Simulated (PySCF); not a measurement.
C₂H₄F, SMILES [CH2]CF, multiplicity 2. Atoms are numbered in the order given.

```xyz
7

C      1.2239     0.0907     0.2279
C     -0.2299     0.3084     0.3656
F     -0.9306    -0.4109    -0.6195
H      1.6007    -0.9054     0.0322
H      1.9254     0.8973     0.3970
H     -0.4985     1.3627     0.2554
H     -0.6157    -0.0513     1.3301
```
Charge 0, spin multiplicity 2.

Coordinates come from a TPSSh-D3(BJ)/def2-TZVP optimisation. The isomer is the one that the SMILES or the coordinates give; other isomers of the formula were not compared.

Method: r2SCAN/def2-TZVPD (PySCF).

Mulliken values depend strongly on the basis, most of all with diffuse functions as here. ESP charges are fitted to the potential on shells at 1.4 to 2.0 van der Waals radii. Atomic charges (e):

```csv
atom,meta-Löwdin,ESP fit,Mulliken,Mulliken spin
C1,-0.25,-0.40,-0.60,1.19
C2,0.08,0.24,0.20,-0.14
F3,-0.33,-0.26,-0.28,0.01
H4,0.13,0.18,0.22,-0.07
H5,0.13,0.15,0.23,-0.09
H6,0.12,0.06,0.12,0.02
H7,0.12,0.04,0.11,0.08
```
